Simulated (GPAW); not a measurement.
# Fe2 Cr2 Fe2 001: which magnetic order is lowest, part 2 of 2

Wanted: the moments of Fe2 Cr2 Fe2 001 and the energy of each order that was tried.

GPAW 26.7.0; PBE; plane waves with GPAW's PAW setups, scalar-relativistic.

So far. Step 2 (Order 1, typed as ferro ++++): After 72 cycles the largest moment stands at 2.86 μB.

### Step 3. Start 2: antiferro ++--

Another pattern of signs weighs the neighbour shells otherwise.

order2.py reads:

```python
import json
import numpy as np
from ase import Atoms
from ase.parallel import paropen, parprint
from gpaw import GPAW

atoms = Atoms(['Fe', 'Fe', 'Cr', 'Cr', 'Fe', 'Fe'],
    cell=[[2.884, 0.0, 0.0],
         [0.0, 2.884, 0.0],
         [0.0, 0.0, 19.1416]],
    scaled_positions=[[0.0, 0.0, 0.313453],
         [0.5, 0.5, 0.38757],
         [0.0, 0.0, 0.462314],
         [0.5, 0.5, 0.537686],
         [0.0, 0.0, 0.61243],
         [0.5, 0.5, 0.686547]],
    pbc=True,
    magmoms=[2.6, 2.6, 0.0, 0.0, -2.6, -2.6])
atoms.calc = GPAW(mode={'name': 'pw', 'ecut': 450},
    xc='PBE',
    kpts={'size': (20, 20, 1), 'gamma': True},
    occupations={'name': 'fermi-dirac', 'width': 0.05},
    convergence={'density': 1e-05, 'energy': 1e-05},
    maxiter=250,
    mixer={'name': 'pulay', 'beta': 0.03, 'nmaxold': 8, 'weight': 100},
    symmetry={'tolerance': 1e-4},
    txt='order2.txt')
e = atoms.get_potential_energy(force_consistent=True)
res = {'free_energy': e, 'energy_sigma0': atoms.get_potential_energy(), 'fermi_energy': atoms.calc.get_fermi_level()}
res['moments'] = atoms.get_magnetic_moments().tolist()
res['total'] = atoms.get_magnetic_moment()
parprint('site moments (muB):', np.round(res['moments'], 3))
parprint(f"total moment: {res['total']:.3f} muB")
parprint(f'free energy: {e:.6f} eV')
atoms.calc.write('order2.gpw')
with paropen('results.json', 'w') as f:
    json.dump(res, f)
```

Launch:

```console
$ OMP_NUM_THREADS=1 mpirun -n 4 gpaw python order2.py > order2.log
```

Numbers of over 12 decimals in the logs are rounded to 6 here.

Output:

```text
site moments (muB): [ 2.858  2.039 -1.237  1.237 -2.039 -2.858]
total moment: -0.000 muB
free energy: -51.613721 eV

--- order2.txt ---
Input parameters:
  mode=PW(ecut=450),
  convergence={'density': 1e-05, 'energy': 1e-05},
  kpts=MonkhorstPack(size=(20, 20, 1), gamma=True),
  maxiter=250,
  mixer=Pulay(name='pulay', nmaxold=8, beta=0.03, weight=100, sigma=0.015, g_ss=None),
  occupations=Occupations(name='fermi-dirac', width=0.05),
  symmetry=Symmetry(tolerance=0.0001),
  xc=XC(name='PBE')

Diagonalizing LCAO Hamiltonian
Converting LCAO to pw mode
   .------.
  /|      |
 * |      |
 | |      |
 | |      |
 | |      |
 | |      |
 | |      |
 | |      |
 | |  Fe  |
 | |      |
 Fe|      |
 | |  Cr  |
 | |      |
 | |      |
 Cr|      |
 | |  Fe  |
 | |      |
 Fe|      |
 | |      |
 | |      |
 | |      |
 | |      |
 | |      |
 | .------.
 |/      /
 *------*

Atoms  # Å, Bohr magnetons
|   | symbol |        x |        y |         z |    initial magnetic moments |
|---|--------|----------|----------|-----------|-----------------------------|
| 0 |     Fe | 0.000000 | 0.000000 |  5.999992 | ( 0.0000,  0.0000,  2.6000) |
| 1 |     Fe | 1.442000 | 1.442000 |  7.418710 | ( 0.0000,  0.0000,  2.6000) |
| 2 |     Cr | 0.000000 | 0.000000 |  8.849430 | ( 0.0000,  0.0000,  0.0000) |
| 3 |     Cr | 1.442000 | 1.442000 | 10.292170 | ( 0.0000,  0.0000,  0.0000) |
| 4 |     Fe | 0.000000 | 0.000000 | 11.722890 | ( 0.0000,  0.0000, -2.6000) |
| 5 |     Fe | 1.442000 | 1.442000 | 13.141608 | ( 0.0000,  0.0000, -2.6000) |

Unit cell  # Å
| periodic |        x |        y |         z |   lengths |    angles |
|----------|----------|----------|-----------|-----------|-----------|
|      yes | 2.884000 | 0.000000 |  0.000000 |  2.884000 | 90.000000 |
|      yes | 0.000000 | 2.884000 |  0.000000 |  2.884000 | 90.000000 |
|      yes | 0.000000 | 0.000000 | 19.141600 | 19.141600 | 90.000000 |

Number of symmetries: 8

BZ-sampling:
  Number of BZ points: 400
  Number of IBZ points: 66

  Monkhorst-Pack size: [20, 20, 1]
  Monkhorst-Pack shift: [0.025, 0.025, 0.0]

Plane wave coefficients: 3480
Cutoff: 450.000000 eV

Spin-components: 2 (collinear spins)
Bands:           31
Projectors:      36
Spin-degeneracy: 1
Datatype:        complex128

Parallelization:
  kpt:    4
  domain: 1
  band:   1

Density:
  Valence electrons: 44.0
  Components: 2
  Grid points: [15 15 96]
  Charge: 0.0  # |e|

Potential:
  Grid points: [15 15 96]

[... setups left out ...]
Reference energy: -195642.573299  # eV

eigensolver:
  PPCG
  Converge bands: occupied
  niter=2

density mixing:
  Pulay-Mixer
  Linear mixing parameters: 0.03
  Old densities: 8
  Fourier metric: weight=100, sigma=0.015

occupation numbers:
  Fermi-Dirac:
    width: 0.0500  # eV

poisson solver:
  ecut: 3600.000000  # eV

xc functional:
  name: PBE with 2 nearest neighbor stencil

convergence criteria:
- Maximum integral of absolute [dens]ity change: 1e-05 electrons / valence electron
- Maximum [total energy] change in last 3 cyles: 1e-05 eV / valence electron
- Maximum integral of absolute [eigenst]ate change: 4e-08 eV^2 / valence electron
maximum number of iterations: 250

SCF iterations
|iter     |      energy | eigst |  dens |  magmom |
|---------|-------------|-------|-------|---------|
|iter:   1|       0s |  -62.971883 | +0.47 |       |  -0.0000|
|iter:   2|       6s |  -56.941992 | -0.39 | -0.48 |  -0.0000|
|iter:   3|      11s |  -54.912576 | -0.88 | -0.59 |  +0.0000|
|iter:   4|      17s |  -53.762898 | -1.14 | -0.72 |  -0.0002|
|iter:   5|      22s |  -52.461272 | -0.33 | -0.79 |  +0.0044|
|iter:   6|      28s |  -51.825731 | -1.32 | -0.83 |  -0.0009|
|iter:   7|      34s |  -51.518939 | -1.96 | -0.93 |  -0.0000|
|iter:   8|      40s |  -51.437347 | -2.31 | -1.03 |  -0.0008|
|iter:   9|      46s |  -51.372719 | -1.15 | -1.06 |  +0.0001|
|iter:  10|      51s |  -51.304668 | -1.81 | -1.26 |  -0.0003|
[... 132 iterations left out ...]
|iter: 143|     758s |  -51.575076c| -7.86c| -4.43 |  -0.0001|
|iter: 144|     761s |  -51.575076c| -7.64c| -4.47 |  -0.0001|
|iter: 145|     764s |  -51.575079c| -7.63c| -4.68 |  -0.0001|
|iter: 146|     766s |  -51.575079c| -7.97c| -4.83 |  -0.0001|
|iter: 147|     769s |  -51.575079c| -8.20c| -4.78 |  -0.0001|
|iter: 148|     771s |  -51.575081c| -7.95c| -4.81 |  -0.0001|
|iter: 149|     774s |  -51.575081c| -8.01c| -4.76 |  -0.0001|
|iter: 150|     777s |  -51.575081c| -8.66c| -4.86 |  -0.0001|
|iter: 151|     779s |  -51.575080c| -8.44c| -4.95 |  -0.0001|
|iter: 152|     782s |  -51.575079c| -8.58c| -5.05c|  -0.0001|

Converged in 152 steps
Energy contributions relative to reference atoms: (reference = -195642.573299)

Energy contributions:
  Kinetic:          -6.254075
  Coulomb:          -1.627559
  Zero:              0.937780
  External:          0.000000
  Xc:              -44.592584
  Entropy:          -0.077283
  Spinorbit:         0.000000
  ----------------------------
  Free energy:     -51.613721
  Extrapolated:    -51.575079

dipole moment: (-21.199913, -21.199913, -0.000171)  # |e|*Ang

Total magnetic moment: (0.000000, 0.000000, -0.000075)

Local magnetic moments
|        x |        y |         z |
|----------|----------|-----------|
| 0.000000 | 0.000000 |  2.857927 |  # Fe   0
| 0.000000 | 0.000000 |  2.039458 |  # Fe   1
| 0.000000 | 0.000000 | -1.236914 |  # Cr   2
| 0.000000 | 0.000000 |  1.236851 |  # Cr   3
| 0.000000 | 0.000000 | -2.039473 |  # Fe   4
| 0.000000 | 0.000000 | -2.857930 |  # Fe   5

Fermi level: 2.684
Eigenvalues  # (at kpt = [-0.000, -0.000, 0.000])
| band index |      eig [eV] | occ [0-1] |      eig [eV] | occ [0-1] |
|------------|---------------|-----------|---------------|-----------|
|          0 |        -5.089 |     1.000 |        -5.089 |     1.000 |
|        ... |               |           |               |           |
|         15 |         1.163 |     1.000 |         1.163 |     1.000 |
|         16 |         1.546 |     1.000 |         1.546 |     1.000 |
|         17 |         1.546 |     1.000 |         1.546 |     1.000 |
|         18 |         1.618 |     1.000 |         1.618 |     1.000 |
|         19 |         1.992 |     1.000 |         1.992 |     1.000 |
|         20 |         2.398 |     0.997 |         2.398 |     0.997 |
|         21 |         2.398 |     0.997 |         2.398 |     0.997 |
|         22 |         2.557 |     0.927 |         2.557 |     0.927 |
|         23 |         2.859 |     0.030 |         2.859 |     0.030 |
|         24 |         2.930 |     0.007 |         2.930 |     0.007 |
|         25 |         3.073 |     0.000 |         3.073 |     0.000 |
|         26 |         3.447 |     0.000 |         3.447 |     0.000 |
|         27 |         3.498 |     0.000 |         3.498 |     0.000 |
|         28 |         3.498 |     0.000 |         3.498 |     0.000 |
|         29 |         3.834 |     0.000 |         3.834 |     0.000 |
|         30 |         4.180 |     0.000 |         4.180 |     0.000 |

No gap
No difference between direct/indirect transitions
```

Run time: 13 min. Hardware: 4 MPI ranks of Arm Neoverse V1, shared host; peak memory 1.1 GiB.

Spin moment in the augmentation sphere by atom:

```
atom  spin moment in the augmentation sphere (μB)
 Fe1                                         2.86
 Fe2                                         2.04
 Cr3                                        -1.24
 Cr4                                         1.24
 Fe5                                        -2.04
 Fe6                                        -2.86
```

Numbers from this step:

```yaml
magnetization: 0 μB
final_state: antiferromagnetic
```

It lies 8.66 meV a seeded atom under the first start, and its largest moment is 2.86 μB against 2.86 μB.

### Step 4. Run 3 (no spin polarisation)

This run holds no moments, which gives a state to set the others against.

nospin.py is the script of step 3 with these lines changed:

```diff
@@ -16,4 +16,3 @@
          [0.5, 0.5, 0.686547]],
-    pbc=True,
-    magmoms=[2.6, 2.6, 0.0, 0.0, -2.6, -2.6])
+    pbc=True)
 atoms.calc = GPAW(mode={'name': 'pw', 'ecut': 450},
@@ -26,11 +25,7 @@
     symmetry={'tolerance': 1e-4},
-    txt='order2.txt')
+    txt='nospin.txt')
 e = atoms.get_potential_energy(force_consistent=True)
 res = {'free_energy': e, 'energy_sigma0': atoms.get_potential_energy(), 'fermi_energy': atoms.calc.get_fermi_level()}
-res['moments'] = atoms.get_magnetic_moments().tolist()
-res['total'] = atoms.get_magnetic_moment()
-parprint('site moments (muB):', np.round(res['moments'], 3))
-parprint(f"total moment: {res['total']:.3f} muB")
 parprint(f'free energy: {e:.6f} eV')
-atoms.calc.write('order2.gpw')
+atoms.calc.write('nospin.gpw')
 with paropen('results.json', 'w') as f:
```

Launch:

```console
$ OMP_NUM_THREADS=1 mpirun -n 4 gpaw python nospin.py > nospin.log
```

Output:

```text
free energy: -49.140443 eV

--- nospin.txt ---
Input parameters:
  mode=PW(ecut=450),
  convergence={'density': 1e-05, 'energy': 1e-05},
  kpts=MonkhorstPack(size=(20, 20, 1), gamma=True),
  maxiter=250,
  mixer=Pulay(name='pulay', nmaxold=8, beta=0.03, weight=100, sigma=0.015, g_ss=None),
  occupations=Occupations(name='fermi-dirac', width=0.05),
  symmetry=Symmetry(tolerance=0.0001),
  xc=XC(name='PBE')

[...]
|          0 |        -5.489 |     2.000 |
|        ... |               |           |
|         16 |         1.322 |     2.000 |
|         17 |         1.322 |     2.000 |
|         18 |         1.504 |     2.000 |
|         19 |         1.763 |     1.998 |
[...]
|         27 |         2.438 |     0.002 |
|         28 |         2.779 |     0.000 |
|         29 |         2.833 |     0.000 |
|         30 |         2.921 |     0.000 |

No gap
No difference between direct/indirect transitions

[key lines of the parts left out:]
Free energy:     -49.140443
Converged in 45 steps
dipole moment: (-21.247980, -21.247980, -0.000164)  # |e|*Ang
Fermi level: 2.103
```

Run time: 2 min. Hardware: 4 MPI ranks; peak memory 0.88 GiB.

This step gave:

```
final state : non-magnetic (no spin polarisation)
```

It lies 610 meV a seeded atom over the first start.

### Step 5. The states side by side

These are free energies at a smearing of 0.05 eV, so its entropy term is in the differences. They are divided by the number of seeded atoms, so that cells of unlike size compare.

Orders:

```
               start        final state  typed order kept  energy over the lowest (meV a seeded atom)  largest site moment (μB)  net moment (μB a primitive cell)  mesh matched  CPU time (s)
          ferro ++++      ferrimagnetic               yes                                       8.663                     2.865                             8.837           yes          1671
      antiferro ++--  antiferromagnetic               yes                                           0                     2.858                           7.48e-5           yes          3169
no spin polarisation       non-magnetic                 -                                       618.3                         0                                 0           yes         477.4
```

### Step 6. Results

* lowest state found: antiferromagnetic (typed antiferro ++--)
* largest site moment: 2.86 μB
* next state: ferrimagnetic, 8.66 meV a seeded atom higher
* energy gained by spin polarisation: 618 meV a seeded atom

The lowest state found is antiferromagnetic, reached from the start antiferro ++--, with moments up to 2.86 μB. The next state costs 8.7 meV a seeded atom. This is the lowest of 3 finished starts, no proof of the ground state.

[Logs and program files are shortened in this print: banners, set-up blocks, solver, clock and traceback lines can be left out without a mark of their own.]

[Logs are printed without paths, hosts, clocks, repeated set-up lines and the standing remarks that a program may print on its own settings, such as how far it seeks lower states.]

[Hosts, paths, dates, database ids (printed as entryN), source tags and the programs' standing remarks are cut or masked in the printed files.]

[Where a cell is said to come from a database of computed structures, the database is the Materials Project.]
